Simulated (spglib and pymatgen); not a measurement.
# Er₃FeSi₃ in C2/m

Space group C2/m (No. 12); a = 10.360 Å, b = 4.112 Å, c = 13.344 Å, α = 90.00°, β = 111.23°, γ = 90.00°

| atom | site | symmetry | x | y | z |
|---|---|---|---|---|---|
| Er | 4i | m | 0.2490 | 0.5000 | 0.2297 |
| Er | 4i | m | 0.0253 | 0.5000 | 0.3802 |
| Er | 4i | m | 0.3996 | 0.0000 | 0.0811 |
| Fe | 4i | m | 0.2469 | 0.0000 | 0.4161 |
| Si | 4i | m | 0.1459 | 0.0000 | 0.5437 |
| Si | 4i | m | 0.1150 | 0.0000 | 0.0758 |
| Si | 4i | m | 0.0560 | 0.0000 | 0.2426 |

Problem. List all atoms of the conventional cell.

Solution. 28 atoms, in fractional coordinates:

```tsv
atom	x	y	z
Er	0.2490	0.5000	0.2297
Er	0.2510	0.0000	0.7703
Er	0.7490	0.0000	0.2297
Er	0.7510	0.5000	0.7703
Er	0.0253	0.5000	0.3802
Er	0.4747	0.0000	0.6198
Er	0.5253	0.0000	0.3802
Er	0.9747	0.5000	0.6198
Er	0.1004	0.5000	0.9189
Er	0.3996	0.0000	0.0811
Er	0.6004	0.0000	0.9189
Er	0.8996	0.5000	0.0811
Fe	0.2469	0.0000	0.4161
Fe	0.2531	0.5000	0.5839
Fe	0.7469	0.5000	0.4161
Fe	0.7531	0.0000	0.5839
Si	0.1459	0.0000	0.5437
Si	0.3541	0.5000	0.4563
Si	0.6459	0.5000	0.5437
Si	0.8541	0.0000	0.4563
Si	0.1150	0.0000	0.0758
Si	0.3850	0.5000	0.9242
Si	0.6150	0.5000	0.0758
Si	0.8850	0.0000	0.9242
Si	0.0560	0.0000	0.2426
Si	0.4440	0.5000	0.7574
Si	0.5560	0.5000	0.2426
Si	0.9440	0.0000	0.7574
```

Structure: Materials Project mp-12837, relaxed with DFT. Worked out with spglib and pymatgen to 0.01 Å.
